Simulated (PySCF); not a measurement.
Breaking a bond: NaH, singlet. Each curve is given relative to its own lowest point near equilibrium.

| R / Å | A | B | C |
|---|---|---|---|
| 1.41 | 22.1 | 22.1 | 23.8 |
| 1.52 | 11.6 | 11.6 | 12.5 |
| 1.62 | 5.6 | 5.6 | 6.0 |
| 1.69 | 3.0 | 3.0 | 3.1 |
| 1.76 | 1.3 | 1.3 | 1.3 |
| 1.82 | 0.4 | 0.4 | 0.4 |
| 1.89 | 0.0 | 0.0 | 0.0 |
| 1.94 | 0.0 | 0.0 | 0.1 |
| 2.01 | 0.4 | 0.4 | 0.5 |
| 2.06 | 0.9 | 0.9 | 1.1 |
| 2.22 | 3.4 | 3.4 | 3.9 |
| 2.36 | 6.6 | 6.6 | 7.1 |
| 2.56 | 11.7 | 11.7 | 12.4 |
| 2.86 | 19.7 | 19.8 | 20.5 |
| 3.12 | 26.1 | 26.2 | 27.2 |
| 3.44 | 32.6 | 32.7 | 34.5 |
| 3.76 | 37.3 | 37.4 | 40.7 |
| 4.18 | 41.0 | 41.0 | 47.3 |
| 4.66 | 43.0 | 42.8 | 52.9 |
| 5.16 | 43.8 | 43.4 | 57.1 |
| 5.69 | 84.3 | 43.6 | 60.2 |
| 6.64 | 44.3 | 43.6 | 63.5 |
| 7.61 | 114.1 | 43.6 | 65.2 |

Energies in kcal/mol.

Problem. Assign the columns to these levels of theory: CCSD on RHF/cc-pVTZ, 1 core orbital frozen (PySCF); restricted r2SCAN/cc-pVTZ (PySCF 2.14.0); CCSD on UHF/cc-pVTZ, 1 core orbital frozen (PySCF).

Solution. A is RCCSD; B is UCCSD; C is RKS-r2SCAN.

At the longest distance RKS-r2SCAN leaves fractional charges on the fragments, a sign of delocalisation error or of the restricted form. The restricted form behind RKS-r2SCAN keeps the bonding electrons paired and can't separate into open-shell fragments. The unrestricted determinant behind UCCSD is spin-contaminated at 2.36 to 7.61 Å (<S²> up to 1.0, against 0.00 for a pure singlet). The T1 diagnostic of CCSD on the restricted reference of RCCSD exceeds 0.045 at 3.12 to 7.61 Å.
